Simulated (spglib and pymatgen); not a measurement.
Pr2(AlCu)5: one structure

An unreduced description of a crystal follows.

```cif
data_Al5Cu5Pr2
_chemical_formula_sum 'Al5 Cu5 Pr2'
_space_group_name_H-M_alt 'P 1'
_space_group_IT_number 1
_cell_length_a 6.67420
_cell_length_b 11.69804
_cell_length_c 4.07125
_cell_angle_alpha 69.633
_cell_angle_beta 52.411
_cell_angle_gamma 98.392
loop_
_space_group_symop_operation_xyz
  'x, y, z'
loop_
_atom_site_label
_atom_site_type_symbol
_atom_site_fract_x
_atom_site_fract_y
_atom_site_fract_z
_atom_site_occupancy
Al1 Al 0.22511 0.99437 0.06608 1
Al2 Al 0.85325 0.62251 0.80980 1
Al3 Al 0.20732 0.47658 0.60166 1
Al4 Al 0.87104 0.14030 0.27422 1
Al5 Al 0.03918 0.80844 0.93794 1
Cu1 Cu 0.03918 0.30844 0.43794 1
Cu2 Cu 0.54035 0.05653 0.18868 1
Cu3 Cu 0.53801 0.56035 0.68720 1
Cu4 Cu 0.04417 0.56035 0.18104 1
Cu5 Cu 0.03419 0.05653 0.69484 1
Pr1 Pr 0.53918 0.80844 0.93794 1
Pr2 Pr 0.53918 0.30844 0.43794 1
```

Problem. Reduce this cell to its standard setting and name the space group.

Solution. Orthorhombic, point group mmm, Pearson symbol oP12; the primitive cell holds 12 atoms. Sites, in one of the equivalent choices of origin:

Space group Pmmm (No. 47); a = 4.071 Å, b = 5.289 Å, c = 9.607 Å, α = β = γ = 90.00°

| atom | site | symmetry | x | y | z |
|---|---|---|---|---|---|
| Pr | 1e | mmm | 0.0000 | 0.5000 | 0.0000 |
| Pr | 1c | mmm | 0.0000 | 0.0000 | 0.5000 |
| Al | 2r | mm2 | 0.0000 | 0.5000 | 0.3319 |
| Al | 2q | mm2 | 0.0000 | 0.0000 | 0.1859 |
| Al | 1b | mmm | 0.5000 | 0.0000 | 0.0000 |
| Cu | 1h | mmm | 0.5000 | 0.5000 | 0.5000 |
| Cu | 4v | m.. | 0.5000 | 0.2531 | 0.2481 |

Coordinates from mp-1219946 of the Materials Project (computed, not measured). (spglib and pymatgen; tolerance 0.01 Å.)
